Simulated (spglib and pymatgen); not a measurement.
Space group Pnma (No. 62); a = 7.516 Å, b = 11.879 Å, c = 11.699 Å, α = β = γ = 90.00°

```
atom  site  symmetry       x       y       z
----  ----  --------  ------  ------  ------
La      8d         1  0.1474  0.0498  0.3910
La      4c       .m.  0.2244  0.2500  0.0305
La      4c       .m.  0.0887  0.2500  0.6577
Te      8d         1  0.0675  0.5781  0.1367
Te      4c       .m.  0.4180  0.2500  0.2711
N       8d         1  0.0547  0.6218  0.4670
```

Primitive lattice vectors (Å):
```
 7.5163   0.0000   0.0000
 0.0000  11.8787   0.0000
 0.0000   0.0000  11.6990
```

Problem. Compute the reciprocal basis b1, b2, b3 (a_i·b_j = 2π δ_ij).

Solution. rows in 1/Å:
```
0.8359  0.0000  0.0000
0.0000  0.5289  0.0000
0.0000  0.0000  0.5371
```

Zone volume 0.2375 Å⁻³.

Problem. How many irreducible k-points remain of a Γ-centred 3×2×2 mesh, with time reversal?

Solution. 8 of 12.

The structure is the DFT-relaxed one (GGA, GGA+U or r2SCAN) of Materials Project entry mp-641010. Worked out with spglib and pymatgen to 0.01 Å.
